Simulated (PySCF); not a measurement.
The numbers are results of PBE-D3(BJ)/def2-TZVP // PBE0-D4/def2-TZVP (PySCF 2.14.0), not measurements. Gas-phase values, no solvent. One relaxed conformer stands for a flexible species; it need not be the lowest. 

Reference species (SMILES): `Br[Si](Br)(Br)Br` (neutral, multiplicity 1).

```yaml
LUMO: -2.51 eV
HOMO–LUMO gap: 4.89 eV
S1 oscillator strength: 0.000
HOMO: -7.40 eV
```

After one change: the LUMO rises by 1.88 eV; the HOMO–LUMO gap rises by 1.64 eV; the S1 oscillator strength goes up by 0.017; the HOMO rises by 0.24 eV.

Problem. Which change was made? The new species is one of these.
A) `O[Si](O)(O)Br`
B) `O[Si](O)(O)O`
C) `O[Si](O)(Br)Br` (H–O–Si–Br torsion -66°, Br–Si–O–H torsion -46°)
D) `O[Si](Br)(Br)Br` (H–O–Si–Br torsion 180°)

Solution. A, `O[Si](O)(O)Br`
